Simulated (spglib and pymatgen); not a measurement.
**Ti$_{5}$Ga$_{3}$ in P6₃/mcm**

Space group P6₃/mcm (No. 193); a = b = 7.577 Å, c = 5.302 Å, α = β = 90.00°, γ = 120.00°

```tsv
atom	site	symmetry	x	y	z
Ti	6g	m2m	0.2381	0.2381	0.7500
Ti	4d	3.2	0.3333	0.6667	0.0000
Ga	6g	m2m	0.3945	0.3945	0.2500
```

All Ti atoms are moved by 0.15 Å along [111], the rest is kept.

**Question.** Which space group has the crystal after this change?

**Answer.** Monoclinic, point group m (order 2, from 24), Pearson symbol mS32. Sites in one of the equivalent settings:

Space group Cm (No. 8); a = 7.577 Å, b = 13.123 Å, c = 5.302 Å, α = β = γ = 90.00°

| atom | site | symmetry | x | y | z |
|---|---|---|---|---|---|
| Ti | 4b | 1 | 0.3972 | 0.3810 | 0.7662 |
| Ti | 4b | 1 | 0.1353 | 0.1190 | 0.2662 |
| Ti | 2a | m | 0.2781 | 0.5000 | 0.2662 |
| Ti | 2a | m | 0.2543 | 0.0000 | 0.7662 |
| Ti | 4b | 1 | 0.0162 | 0.3333 | 0.0162 |
| Ti | 4b | 1 | 0.5162 | 0.1667 | 0.5162 |
| Ga | 4b | 1 | 0.1972 | 0.1972 | 0.7500 |
| Ga | 4b | 1 | 0.3028 | 0.3028 | 0.2500 |
| Ga | 2a | m | 0.3945 | 0.0000 | 0.2500 |
| Ga | 2a | m | 0.1055 | 0.5000 | 0.7500 |

Structure: Materials Project mp-30674, relaxed with DFT. Worked out with spglib and pymatgen to 0.01 Å.
